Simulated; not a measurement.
## Bands, cutoff and cost in G0W0 for PtSe2/AlSe (van der Waals superlattice) (P3m1)

How do accuracy and time trade against each other in G0W0 on PtSe2/AlSe (van der Waals superlattice) (P3m1)?

Calculated with an electronic-structure code; G0W0 on PBE, plane waves, PAW; PAW set soft_1.

The structure was built from a prototype and need not be the compound's stable phase.

### Step 1. Set-up

The structure is trigonal, space group P3m1 (No. 156). The conventional cell has a = 3.726 Å, b = 3.726 Å, c = 14.156 Å, α = 90.00°, β = 90.00°, γ = 120.00°. Nearest to Pt lie 6 Se at 2.51 to 2.52 Å. Nearest to Se lie 3 Pt at 2.51 Å. Nearest to Se lie 3 Pt at 2.52 Å. Nearest to Al lie 3 Se at 2.45 Å and 1 Al at 2.56 Å. Nearest to Se lie 3 Al at 2.45 Å. It derives from Al1Se1. Farther neighbours and most contacts between anions are not listed.

The structure was relaxed with PBE-D3(BJ). The runs that relaxed it are not among those shown. Spin-orbit coupling is left out unless a step names it.

### Step 2. 179 empty bands, screening to 60 eV

Now the one-shot GW correction: screening in the RPA, then the self-energy of the levels asked for. This step takes PAW set soft_1 files.

input.yaml

```yaml
crystal:
  lattice:
    - [3.7262216691, 0.0, 0.0]
    - [-1.8631108345, 3.2270026255, 0.0]
    - [0.0, 0.0, 14.1559699978]
  atoms:
    - { symbol: Pt, position: [0.0, 0.0, 0.2231795767] }
    - { symbol: Se, position: [0.3333333333, 0.6666666667, 0.3150779205] }
    - { symbol: Se, position: [0.6666666667, 0.3333333333, 0.1303957642] }
    - { symbol: Al, position: [0.3333333333, 0.6666666667, 0.7881381889] }
    - { symbol: Al, position: [0.3333333333, 0.6666666667, 0.6072096034] }
    - { symbol: Se, position: [0.6666666667, 0.3333333333, 0.87111792] }
    - { symbol: Se, position: [0.6666666667, 0.3333333333, 0.5243600413] }
kpoints:
  mp_grid: { grid: [6, 6, 2] }
hamiltonian:
  xc: pbe
  pseudopotentials: { kind: paw, paw: { folder: soft_1 } }
scf:
  occupations: { method: fixed }
gw:
  n_empty_bands: 179
  ecut_chi: 60
  qp_bands: [v2, c2]
  qp_kpoints: band_edges
  screening: { model: contour_deformation }
```

The run is started by

```console
dft run input.yaml --threads 2 --pin off --max-ram 92160MiB --backend cuda --events-out ev --progress --plain --runs-dir out --devices 1 --max-vram 13GiB
```

Numbers of over 12 decimals in the logs are rounded to 6 here.

Output:

```text
GPUs: using 1 of 1 available (devices: 1).
Engine: dft, x86_64-unknown-linux-gnu
Pseudopotentials: kind: paw
Pseudopotential: Pt, paw, valence charge 18, recommended cutoff 420 eV (normal), soft_1/Pt.paw
Pseudopotential: Se, paw, valence charge 16, recommended cutoff 420 eV (normal), soft_1/Se.paw
Pseudopotential: Al, paw, valence charge 3, recommended cutoff 420 eV (normal), soft_1/Al.paw
Functional definition: PBE
  parameter kappa = 0.804
  parameter beta = 0.066725
  exchange = pbe_x(kappa = kappa, mu = beta*pi^2/3)
  correlation = pbe_c(beta = beta)
device memory: the entry about to start is reckoned to put 2.0 GiB on a device that reports 34.9 GiB free (of which the cap on the GPU budget leaves the run 13.0 GiB)
GPU FFT provider: cuFFT
GPU libraries: cuBLAS 13.8.2, cuFFT 12.4.0, cuSOLVER 12.3.4
Crystal: 7 atoms, lattice volume = 170.219 Å³
Basis set: ecut = 420 eV, 3323 PW (Γ)
Bands: 53, of which v1, the nominal top of the filled ones, is band 44 counted from 1 (43 counted from 0)
Symmetry: 6 space group operations
Space group: P3m1 (ITA 156), of the structure as read, at distance tolerance 5.5e-5 Å
k-points: 14 of 72 (time reversal used)
Non-local potential: Pt, projectors of the file, l = 0: 3, l = 1: 2, l = 2: 2, l = 3: 1
Non-local potential: Se, projectors of the file, l = 0: 2, l = 1: 2, l = 2: 3, l = 3: 1
Non-local potential: Al, projectors of the file, l = 0: 2, l = 1: 2, l = 2: 1
PAW form: soft (Blöchl's): semilocal exchange-correlation on the pseudo side does not see the compensation charge
PAW one-centre angular grid: Pt, 590 points (default); XC on 64 Gauss nodes
PAW one-centre angular grid: Se, 590 points (default); XC on 64 Gauss nodes
PAW one-centre angular grid: Al, 110 points (default); XC on 64 Gauss nodes
Initial density: superposition of atomic densities (chi_scale 0.1, normalization cell), built separately for each of the 2 bonded fragments (scf.initial_density.interfragment_charge_transfer: auto; true builds it for the cell as a whole; a typed value also counts as a typed key of the start: scf.initial_density.chi_scale says what that changes, if anything)
Initial wavefunctions: pseudopotential atomic-orbital guess
GPU buffer pool allocated for 60000 grid points (all kernels)
GPU transforms: local potential and band sums: pruned to the plane-wave sphere, on 25×25×96
Functional: x = pbe(κ = 0.804, μ = 0.219515), c = pbe(β = 0.066725)
SCF iter   1: F=—  HF=-35481.008232 eV  |F-HF|=—  |Δ(HF+E_count)|=         —  Δρ=4.20e-2  dr2=5.88e0  ethr=3.10e-3  ⟨swp⟩=4.9  Hψ=2313  notcnv=0  defer=84
preconditioner: auto → Resta (q_TF=auto, 2.444 Å⁻¹)  ε∞=5.3  [insulator: Δε(μ)=0.055 eV  Ē_g=8.651 eV  n_scr=52 (ndim 8)  ℏωp=18.0 eV  f_vac=0.065  ε∞_Penn≈5.3]
SCF iter   2: F=—  HF=-35480.181962 eV  |F-HF|=—  |Δ(HF+E_count)|=   8.26e-1  Δρ=2.11e-2  dr2=9.85e-1  ethr=3.10e-3  ⟨swp⟩=2.1  Hψ=1023  notcnv=0  defer=86
SCF iter   3: F=—  HF=-35480.020915 eV  |F-HF|=—  |Δ(HF+E_count)|=   1.61e-1  Δρ=1.03e-2  dr2=2.01e-1  ethr=1.12e-3  ⟨swp⟩=2.0  Hψ=972  notcnv=0  defer=88
SCF iter   4: F=—  HF=-35479.993335 eV  |F-HF|=—  |Δ(HF+E_count)|=   2.76e-2  Δρ=3.13e-3  dr2=3.21e-2  ethr=2.28e-4  ⟨swp⟩=2.0  Hψ=941  notcnv=0  defer=95
SCF iter   5: F=—  HF=-35479.992854 eV  |F-HF|=—  |Δ(HF+E_count)|=   4.81e-4  Δρ=1.06e-3  dr2=2.91e-3  ethr=3.64e-5  ⟨swp⟩=2.1  Hψ=1089  notcnv=0  defer=96
SCF iter   6: F=—  HF=-35479.995493 eV  |F-HF|=—  |Δ(HF+E_count)|=   2.64e-3  Δρ=4.34e-4  dr2=8.98e-4  ethr=3.30e-6  ⟨swp⟩=2.0  Hψ=1291  notcnv=0  defer=96
SCF iter   7: F=—  HF=-35479.995932 eV  |F-HF|=—  |Δ(HF+E_count)|=   4.39e-4  Δρ=2.12e-4  dr2=3.51e-4  ethr=1.02e-6  ⟨swp⟩=2.0  Hψ=1291  notcnv=0  defer=96
SCF iter   8: F=—  HF=-35479.996021 eV  |F-HF|=—  |Δ(HF+E_count)|=   8.95e-5  Δρ=9.59e-5  dr2=3.03e-5  ethr=3.99e-7  ⟨swp⟩=2.1  Hψ=1032  notcnv=0  defer=50
SCF iter   9: F=—  HF=-35479.996072 eV  |F-HF|=—  |Δ(HF+E_count)|=   5.09e-5  Δρ=3.56e-5  dr2=3.35e-6  ethr=3.44e-8  ⟨swp⟩=2.2  Hψ=1197  notcnv=0  defer=45
SCF iter  10: F=—  HF=-35479.996082 eV  |F-HF|=—  |Δ(HF+E_count)|=   1.05e-5  Δρ=9.23e-6  dr2=2.73e-7  ethr=3.81e-9  ⟨swp⟩=2.1  Hψ=1262  notcnv=0  defer=58
SCF iter  11: F=-35479.996083 eV  HF=-35479.996083 eV  |F-HF|=2.55e-10  |Δ(HF+E_count)|=   6.09e-7  Δρ=4.75e-6  dr2=7.32e-8  ethr=1.14e-10  ⟨swp⟩=11.1  Hψ=3227  notcnv=0
SCF 1 converged in 11 iterations: F = -35479.996083 eV  dr2 = 7.32e-8
  greatest PAW one-centre occupation: 1.000 electrons in one spin orbital (limit 2), on the Pt atom at site 0 (counted from 0), in its partial waves of l = 0
device memory: the entry about to start is reckoned to put 2.4 GiB (of the 2.4 GiB reckoned in all, the device holds 0.1 GiB already) on a device that reports 34.8 GiB free (of which the cap on the GPU budget leaves the run 13.0 GiB)
NSCF: frozen V_eff on 14 k-points
the band table was solved once the SCF had ended and its energy, with any forces and stress, was formed, with the checks that follow a solve (3146 applications of the Hamiltonian). They found nothing against the state; the energy, forces and stress were not computed again (output.eigenvalues in the input reference)
device memory: the entry about to start is reckoned to put 3.2 GiB on a device that reports 34.9 GiB free (of which the cap on the GPU budget leaves the run 13.0 GiB)
NSCF: frozen V_eff on 14 k-points
G₀W₀ screening: q 1/14
[... further progress lines ...]
SCF converged after 11 iterations
Free energy (F): -35479.996083 eV
Harris-Foulkes:  -35479.996083 eV  (|F-HF|=2.55e-10)
Internal energy: -35479.996083 eV  (E = F + TS)
E sigma→0 (E₀):  -35479.996083 eV
Fermi energy:    7.428862 eV
--- Per-component energies (eV) ---
  E_band       = -1983.064436
  E_kinetic    = 1084.027892
  E_local      = -20928.019366  (includes V_loc(G=0)·N_el)
  E_nonlocal   = -1193.355666
  E_hartree    = 10411.661584
  E_xc         = -648.153360
  E_vxc        = -691.193108  (∫ρ·V_xc dr)
  E_paw        = -18943.188622  (= ΣΔE_a)
  E_vpaw       = -1077.846931  (= ΣTr[D̂ρ^β])
  E_aug_tail   = -0.000320  (compensation charges beyond the density's cutoff)
  E_ewald      = -5262.968226
  E_smearing   = -0.000000  (= −TS)
  E_closure    = -0.000000  (closes the sum)
  Σ components = -35479.996083   (vs F -35479.996083, Δ=0.00e0)
--- Band table (eV; the first three rows and the last of 14) ---
  k-point 0: bands = [... 40 lower, 6.4780, 6.8740, 6.9600, 6.9600, 9.9145, 9.9450, 9.9450, 10.3128, ... 5 higher]
  k-point 1: bands = [... 40 lower, 5.9884, 6.9595, 6.9595, 7.4289, 9.7632, 9.9455, 9.9455, 10.3355, ... 5 higher]
  k-point 2: bands = [... 40 lower, 6.3278, 6.8928, 6.9622, 7.2217, 8.6899, 9.6273, 10.4078, 10.8233, ... 5 higher]
  k-point 13: bands = [... 40 lower, 5.0973, 5.5836, 6.0618, 6.0969, 8.6834, 8.6840, 8.8988, 10.8735, ... 5 higher]
--- G₀W₀: contour deformation, 7 samples at zero and on the imaginary axis and 1 off it, 72 q-points, 179 empty bands' worth ---
  eigenvalues of the whole cell's RPA ε∞ on this k-mesh (on a slab, of 1 + 4πα/V) = 6.1531, 12.0889, 12.0889; static W/v taken at q = 0 is 0.089399
  bands read: the sum over 223 bands ends inside a degenerate multiplet in 1 slot, whose members it reads at an even weight; the widest, k=1: bands 223 to 224 (counted from 1) at 1/2 each
  gw.qp_kpoints: band_edges: 14 of 14 stored k-points solved, in 1 pass; an edge of the gap read off the rows below is read off those points alone
    ik  band        ε_KS         Σx   Σc(E_QP)       V_xc       Z   E_QP_lin       E_QP  E_QP is
     0    43      6.9600   -17.7034     1.6153   -16.0635  0.7424     6.9354     6.9354  root
     0    44      6.9600   -17.7034     1.6153   -16.0635  0.7424     6.9354     6.9354  root
     0    45      9.9145    -9.1682    -3.7193   -13.4968  0.7711    10.5333    10.5238  root
     0    46      9.9450   -17.0442    -2.8727   -20.5412  0.7179    10.5965    10.5693  root
     1    43      6.9595   -17.7018     1.6154   -16.0619  0.7423     6.9349     6.9349  root
     1    44      7.4289   -16.3411     1.4094   -14.7750  0.7469     7.2716     7.2721  root
     1    45      9.7632    -9.0154    -3.7042   -13.3175  0.7760    10.3694    10.3611  root
     1    46      9.9455   -17.0468    -2.8723   -20.5435  0.7179    10.5971    10.5698  root
     2    43      6.9622   -17.0431     1.6585   -15.2926  0.7348     6.8701     6.8703  root
     2    44      7.2217   -19.5906     2.0576   -17.4389  0.7446     7.1274     7.1277  root
     2    45      8.6899   -16.1041    -2.4426   -19.0859  0.7497     9.2366     9.2291  root
     2    46      9.6273   -16.3870    -2.9013   -19.9065  0.7179    10.2611    10.2455  root
     3    43      6.8928   -19.5298     2.0413   -17.4651  0.7415     6.8693     6.8694  root
     3    44      7.4166   -17.0851     1.5250   -15.4450  0.7453     7.3013     7.3016  root
     3    45      8.7044   -16.0513    -2.4649   -19.0542  0.7494     9.2500     9.2424  root
     3    46      9.6273   -16.3878    -2.9008   -19.9068  0.7179    10.2611    10.2455  root
     4    43      6.1518   -17.9073     2.3173   -15.3230  0.7266     5.8821     5.8848  root
     4    44      6.6749   -17.8913     1.9880   -15.7307  0.7369     6.5014     6.5023  root
     4    45      8.7776   -14.4172    -2.7569   -17.6784  0.7475     9.2887     9.2818  root
     4    46      9.1788    -8.4946    -3.4130   -12.2751  0.7587     9.5503     9.5464  root
     5    43      6.2601   -16.7823     2.1170   -14.3432  0.7323     5.9347     5.9381  root
     5    44      6.5945   -18.8618     2.1955   -16.5321  0.7323     6.4599     6.4604  root
     5    45      8.6354   -13.0836    -2.8773   -16.4306  0.7543     9.1104     9.1051  root
     5    46      9.2758    -9.7313    -3.3311   -13.4639  0.7517     9.6829     9.6772  root
[...]
12    43      6.0590   -23.5157     3.3831   -20.0416  0.7169     5.9677     5.9680  root
    12    44      6.1326   -24.0646     3.4216   -20.5871  0.7193     6.0766     6.0768  root
    12    45      8.6608    -5.6866    -3.3876    -9.2777  0.7678     8.8652     8.8643  root
    12    46      8.7413   -15.8012    -2.8319   -19.1940  0.7398     9.3118     9.3021  root
    13    43      6.0618   -24.6697     3.5745   -21.0567  0.7143     6.0233     6.0233  root
    13    44      6.0969   -22.9853     3.2695   -19.6069  0.7196     5.9877     5.9881  root
    13    45      8.6834    -5.7260    -3.3911    -9.3253  0.7671     8.8926     8.8916  root
    13    46      8.6840   -15.5282    -2.8311   -18.9101  0.7424     9.2436     9.2348  root
```

The job ended after 40 s (1 × NVIDIA H100 80GB HBM3 (shared by 6 runs) with 2 threads of AMD EPYC 7R13 (Zen 3), shared host; peak memory 1.4 GiB; 52 s of CPU time).

This step gave:

- bands summed: 223
- RPA ε∞ on this mesh (eigenvalues): 6.153, 12.09, 12.09
- plane waves in the screening matrix: 179
- q-points in the mesh: 72
- G0W0 gap on the mesh: 1.563 eV
- k of the valence top: 0, 0.1667, -0.5
- k of the conduction bottom: 0.3333, 0.3333, 0
- starting gap on the mesh: 1.181 eV
- Z at the valence top: 0.7453
- Z at the conduction bottom: 0.7678
- least direct G0W0 gap on the computed points: 1.941 eV

The gap on the mesh goes from 1.18 eV to 1.56 eV, a correction of +0.38 eV, though a band edge has moved to another state.

### Step 3. 710 empty bands, screening to 150 eV

Bands and screening cutoff are moved together, since each hides the error of the other.

input.yaml: that of step 2 with these lines changed.

```diff
@@ -21,4 +21,4 @@
 gw:
-  n_empty_bands: 179
-  ecut_chi: 60
+  n_empty_bands: 710
+  ecut_chi: 150.0
   qp_bands: [v2, c2]
```

Output:

```text
GPUs: using 1 of 1 available (devices: 1).
[...]
GPU FFT provider: cuFFT
GPU libraries: cuBLAS 13.8.2, cuFFT 12.4.0, cuSOLVER 12.3.4
Crystal: 7 atoms, lattice volume = 170.219 Å³
Basis set: ecut = 420 eV, 3323 PW (Γ)
Bands: 53, of which v1, the nominal top of the filled ones, is band 44 counted from 1 (43 counted from 0)
[... 1 set-up line left out ...]
[...]
k-points: 14 of 72 (time reversal used)
[...]
GPU buffer pool allocated for 60000 grid points (all kernels)
[...]
SCF iter   1: F=—  HF=-35481.008232 eV  |F-HF|=—  |Δ(HF+E_count)|=         —  Δρ=4.20e-2  dr2=5.88e0  ethr=3.10e-3  ⟨swp⟩=4.9  Hψ=2313  notcnv=0  defer=84
[...]
SCF iter  11: F=-35479.996083 eV  HF=-35479.996083 eV  |F-HF|=2.55e-10  |Δ(HF+E_count)|=   6.09e-7  Δρ=4.75e-6  dr2=7.32e-8  ethr=1.14e-10  ⟨swp⟩=11.1  Hψ=3227  notcnv=0
SCF 1 converged in 11 iterations: F = -35479.996083 eV  dr2 = 7.32e-8
[...]
NSCF: frozen V_eff on 14 k-points
[...]
G₀W₀ screening: q 1/14
[... further progress lines ...]
SCF converged after 11 iterations
Free energy (F): -35479.996083 eV
[...]
Internal energy: -35479.996083 eV  (E = F + TS)
E sigma→0 (E₀):  -35479.996083 eV
Fermi energy:    7.428862 eV
[...]
--- Band table (eV; the first three rows and the last of 14) ---
  k-point 0: bands = [... 40 lower, 6.4780, 6.8740, 6.9600, 6.9600, 9.9145, 9.9450, 9.9450, 10.3128, ... 5 higher]
  k-point 1: bands = [... 40 lower, 5.9884, 6.9595, 6.9595, 7.4289, 9.7632, 9.9455, 9.9455, 10.3355, ... 5 higher]
  k-point 2: bands = [... 40 lower, 6.3278, 6.8928, 6.9622, 7.2217, 8.6899, 9.6273, 10.4078, 10.8233, ... 5 higher]
  k-point 13: bands = [... 40 lower, 5.0973, 5.5836, 6.0618, 6.0969, 8.6834, 8.6840, 8.8988, 10.8735, ... 5 higher]
[...]
0    43      6.9600   -17.7034     1.1181   -16.0635  0.7382     6.4304     6.4383  root
     0    44      6.9600   -17.7034     1.1181   -16.0635  0.7382     6.4304     6.4383  root
     0    45      9.9145    -9.1682    -4.0295   -13.4968  0.7693    10.2156    10.2136  root
     0    46      9.9450   -17.0442    -3.3235   -20.5412  0.7118    10.1206    10.1186  root
     1    43      6.9595   -17.7018     1.1183   -16.0619  0.7382     6.4300     6.4379  root
     1    44      7.4289   -16.3411     0.9682   -14.7750  0.7429     6.8224     6.8310  root
     1    45      9.7632    -9.0154    -4.0080   -13.3175  0.7745    10.0590    10.0573  root
     1    46      9.9455   -17.0468    -3.3231   -20.5435  0.7118    10.1210    10.1190  root
[...]
13    43      6.0618   -24.6697     3.1572   -21.0567  0.7099     5.5980     5.6060  root
    13    44      6.0969   -22.9853     2.8740   -19.6069  0.7156     5.5833     5.5927  root
    13    45      8.6834    -5.7260    -3.5702    -9.3253  0.7662     8.7126     8.7126  root
    13    46      8.6840   -15.5282    -3.2250   -18.9101  0.7373     8.8415     8.8409  root
```

Wall time 2.7 min (1 × NVIDIA H100 80GB HBM3 (shared by 6 runs) with 2 threads); peak memory 2.9 GiB.

This step gave:

```yaml
bands_summed: 754
rpa_eps_infinity_on_this_mesh_eigenvalues: 6.131, 11.83, 11.83
plane_waves_in_the_screening_matrix: 737
q_points_in_the_mesh: 72
g0w0_gap_on_the_mesh: 1.831 eV
k_of_the_valence_top: 0, 0.1667, -0.5
k_of_the_conduction_bottom: 0, -0.5, -0.5
starting_gap_on_the_mesh: 1.181 eV
z_at_the_valence_top: 0.7411
z_at_the_conduction_bottom: 0.7666
least_direct_g0w0_gap_on_the_computed_points: 1.985 eV
```

Against the run with 6×6×2 mesh, 179 empty bands, screening to 60 eV, PAW set soft_1 files, the gap moves by +0.27 eV.

### Step 4. The runs together

Times are wall times on 1 × NVIDIA H100 80GB HBM3 (shared by 6 runs) with 2 threads of AMD EPYC 7R13 (Zen 3), shared host, good to a factor of about two.

| mesh | files | frequency | bands summed | cutoff (eV) | start (eV) | G0W0 (eV) | time | host memory (GiB) |
| --- | --- | --- | --- | --- | --- | --- | --- | --- |
| 6×6×2 | PAW set soft_1 | contour deformation | 223 | 60 | 1.181 | 1.563 | 40 s | 1.4 |
| 6×6×2 | PAW set soft_1 | contour deformation | 754 | 150 | 1.181 | 1.831 | 2.7 min | 2.9 |

How the two edges are built up, in eV (the quasiparticle level is the starting level plus Σx plus Σc less Vxc):

```csv
run,edge,start,Σx,Σc,Vxc,Z,QP
223 bands,valence top,7.42,-17.09,1.52,-15.45,0.75,7.30
223 bands,conduction bottom,8.66,-5.69,-3.39,-9.28,0.77,8.86
754 bands,valence top,7.42,-17.09,1.07,-15.45,0.74,6.84
754 bands,conduction bottom,8.61,-7.86,-3.49,-11.42,0.77,8.68
```

 Where G0W0 reorders the edges (223 bands), the two states listed lie further apart at the start than the starting gap.

### Step 5. Summary of results

- 223 bands, 60 eV: 1.563 eV
- 754 bands, 150 eV: 1.831 eV
- mesh and start: 6×6×2, PBE

What this shows: From 223 to 754 bands the gap moves by +0.27 eV while the time grows 4.1-fold. The states at the edges change along the series or lie close to crossing, so no limit is drawn from it. The 6×6×2 mesh misses a band edge: over a band path and the mesh of a run apart the PBE gap is 1.02 eV, so the G0W0 gap over the zone may lie about 0.16 eV below its value on the mesh. The runs have no spin polarisation. For a closed low-spin shell that is the natural state; where a d or f shell is open it is a constraint, and the gap is then not the crystal's own. With d states at the gap, one-shot GW leans hard on its start. The many-body steps are scalar-relativistic: spin-orbit coupling is not in them.

[Paths, hosts, dates, memory and timing lines, banners, echoed tables and standing remarks are left out of the program output.]

[Logs are printed without paths, hosts, clocks, repeated set-up lines and the standing remarks that a program may print on its own settings, such as how far it seeks lower states.]

[Runs of the session that timed out or met a known fault of the program may be left out.]

[Cells called generated may have been cut or substituted from an entry of the Crystallography Open Database or the Materials Project.]

[Hosts, paths, dates, database ids (printed as entryN), source tags and the programs' standing remarks are cut or masked in the printed files.]
